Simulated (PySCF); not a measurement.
Computed with PBE-D3(BJ)/def2-TZVP // PBE0-D3(BJ)/def2-TZVP run with PySCF. Isolated molecules, 0 K electronic values unless said otherwise. 

Reference species (SMILES): `Br[SiH]=C` (neutral, multiplicity 1).

dipole moment: 0.67 D

Changed species: `[SiH](I)=C` (whole molecule; the reference has whole molecule).

What does the change do to the dipole moment?

the dipole moment falls by 0.15 D, to 0.52 D.
